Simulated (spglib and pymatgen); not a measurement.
```cif
data_Bi4Cs8F24Li4
_chemical_formula_sum 'Cs8 Li4 Bi4 F24'
_space_group_name_H-M_alt 'Fm-3m'
_space_group_IT_number 225
_space_group_name_Hall '-F 4 2 3'
_cell_length_a 9.08426
_cell_length_b 9.08426
_cell_length_c 9.08426
_cell_angle_alpha 90.000
_cell_angle_beta 90.000
_cell_angle_gamma 90.000
loop_
_atom_site_label
_atom_site_type_symbol
_atom_site_symmetry_multiplicity
_atom_site_Wyckoff_symbol
_atom_site_fract_x
_atom_site_fract_y
_atom_site_fract_z
_atom_site_occupancy
Cs1 Cs 8 c 0.25000 0.25000 0.25000 1
Li1 Li 4 b 0.50000 0.50000 0.50000 1
Bi1 Bi 4 a 0.00000 0.00000 0.00000 1
F1 F 24 e 0.00000 0.00000 0.25305 1
```

Q: Compute the powder pattern for Cu Kα radiation (λ = 1.54184 Å).

A: Simulated powder pattern, Cu Kα, λ = 1.54184 Å (kinematic, ideal powder, no thermal factors, no anomalous dispersion; the 30 strongest lines at most, above 1 %, up to 2θ = 90°):

```
2θ (°)  d (Å)  I/Imax (%)          hkl
------  -----  ----------  -----------
16.90   5.245          45        (111)
27.78   3.212         100        (220)
32.69   2.739          29        (311)
34.19   2.622         5.9        (222)
39.69   2.271          36        (400)
43.42   2.084          14        (331)
49.13   1.854          43        (422)
52.33   1.748          10  (511)+(333)
57.38   1.606          23        (440)
60.27   1.536          10        (531)
64.92   1.436          19        (620)
67.63   1.385         3.8        (533)
68.52   1.370         1.4        (622)
72.02   1.311         7.7        (444)
74.61   1.272         5.7  (711)+(551)
78.85   1.214          23        (642)
81.36   1.183         7.1  (731)+(553)
85.52   1.136         3.7        (800)
88.00   1.110         2.1        (733)
```

Structure: Materials Project mp-1110976, relaxed with DFT. By spglib and pymatgen, symprec 0.01 Å.
